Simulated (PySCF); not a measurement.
Gas-phase reaction: 4 CF₂ + C₄H₈ (cis-2-butene) = 4 CH₂CF₂

Energies from PySCF (xtb for GFN2), thermal terms from the rigid-rotor harmonic-oscillator model, ideal gas at 1 bar. † marks an energy on the PBE0/def2-TZVP geometry and frequencies; other levels use their own. All species are closed-shell singlets. B3LYP is the form with VWN-RPA correlation.

```json
[
 {"level": "B3LYP/def2-TZVP†", "ΔH°(298 K), kJ": "-640"},
 {"level": "GFN2-xTB", "ΔH°(298 K), kJ": "-973"},
 {"level": "PBE/def2-SVP", "ΔH°(298 K), kJ": "-702"},
 {"level": "PBE0/def2-SVP†", "ΔH°(298 K), kJ": "___"},
 {"level": "r2SCAN/def2-TZVP†", "ΔH°(298 K), kJ": "___"},
 {"level": "ωB97M-V/def2-TZVP†", "ΔH°(298 K), kJ": "___"}
]
```

Fill in the missing entries.


- PBE0/def2-SVP†, ΔH°(298 K), kJ: -713
- r2SCAN/def2-TZVP†, ΔH°(298 K), kJ: -678
- ωB97M-V/def2-TZVP†, ΔH°(298 K), kJ: -602
